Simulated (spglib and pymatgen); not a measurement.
**MgBe$_{13}$: a form to analyse**

The cell below is in an arbitrary setting: basis, origin, orientation and order of atoms are not standard.

```yaml
crystal:
  lattice:
    - [5.04856, 5.04856, 0.00000]
    - [10.09713, 5.04856, 5.04856]
    - [0.00000, 0.00000, -10.09713]
  atoms:
    - { symbol: Be, position: [0.59925, 0.92393, 0.90250] }
    - { symbol: Be, position: [0.66301, 0.50457, 0.48314] }
    - { symbol: Be, position: [0.72981, 0.79337, 0.62754] }
    - { symbol: Be, position: [0.46869, 0.27953, 0.25810] }
    - { symbol: Be, position: [0.82429, 0.92393, 0.40250] }
    - { symbol: Be, position: [0.01861, 0.50457, 0.98314] }
    - { symbol: Be, position: [0.59925, 0.92393, 0.25810] }
    - { symbol: Be, position: [0.43797, 0.72961, 0.98314] }
    - { symbol: Be, position: [0.37421, 0.14897, 0.69282] }
    - { symbol: Be, position: [0.08541, 0.79337, 0.90250] }
    - { symbol: Be, position: [0.86037, 0.01841, 0.62754] }
    - { symbol: Be, position: [0.01861, 0.50457, 0.75810] }
    - { symbol: Be, position: [0.56853, 0.72961, 0.48314] }
    - { symbol: Be, position: [0.14917, 0.37401, 0.12754] }
    - { symbol: Be, position: [0.72981, 0.79337, 0.40250] }
    - { symbol: Be, position: [0.66301, 0.50457, 0.25810] }
    - { symbol: Be, position: [0.88805, 0.27953, 0.75810] }
    - { symbol: Be, position: [0.27973, 0.01841, 0.12754] }
    - { symbol: Be, position: [0.37421, 0.14897, 0.19282] }
    - { symbol: Be, position: [0.17989, 0.56833, 0.90250] }
    - { symbol: Be, position: [0.08541, 0.79337, 0.12754] }
    - { symbol: Be, position: [0.31045, 0.56833, 0.40250] }
    - { symbol: Be, position: [0.92413, 0.37401, 0.62754] }
    - { symbol: Be, position: [0.82429, 0.92393, 0.75810] }
    - { symbol: Be, position: [0.92413, 0.37401, 0.98314] }
    - { symbol: Be, position: [0.14917, 0.37401, 0.48314] }
    - { symbol: Mg, position: [0.87421, 0.14897, 0.94282] }
    - { symbol: Mg, position: [0.87421, 0.14897, 0.44282] }
```

Problem. What is the symmetry of this crystal? Give space group, standard cell and sites.

Solution. Cubic, point group m-3m, Pearson symbol cF112; the primitive cell holds 28 atoms. Sites, in one of the equivalent choices of origin:

Space group Fm-3c (No. 226); a = b = c = 10.0971 Å, α = β = γ = 90.00°

```csv
atom,site,symmetry,x,y,z
Mg,8a,432,0.2500,0.2500,0.2500
Be,8b,m-3.,0.0000,0.0000,0.0000
Be,96i,m..,0.0000,0.1778,0.1125
```

Structure: Materials Project mp-855, relaxed with DFT. Analysis: spglib and pymatgen, 0.01 Å.
